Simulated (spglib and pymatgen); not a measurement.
TaO2: tetragonal, a = 5.0072 Å, b = 5.0072 Å, c = 2.8761 Å, α = 90.00°, β = 90.00°, γ = 90.00°.

Task: Compute d for (323) and (213) and their interplanar angle.

Result: d(323) = 0.789 Å, d(213) = 0.881 Å, angle between normals 11.9°; both lie in the zone [3 -3 -1].

Task: Compute d for (-2 1 3) and (1 2 -1) and their interplanar angle.

Result: d(-2 1 3) = 0.881 Å, d(1 2 -1) = 1.767 Å, angle between normals 124.4°; both lie in the zone [-7 1 -5].

Task: Compute d for (0 3 -1) and (-1 1 3) and their interplanar angle.

Result: d(0 3 -1) = 1.444 Å, d(-1 1 3) = 0.925 Å, angle between normals 108.9°; both lie in the zone [10 1 3].

The structure is the DFT-relaxed one (GGA, GGA+U or r2SCAN) of Materials Project entry mp-20994. Analysis: spglib and pymatgen, 0.01 Å.
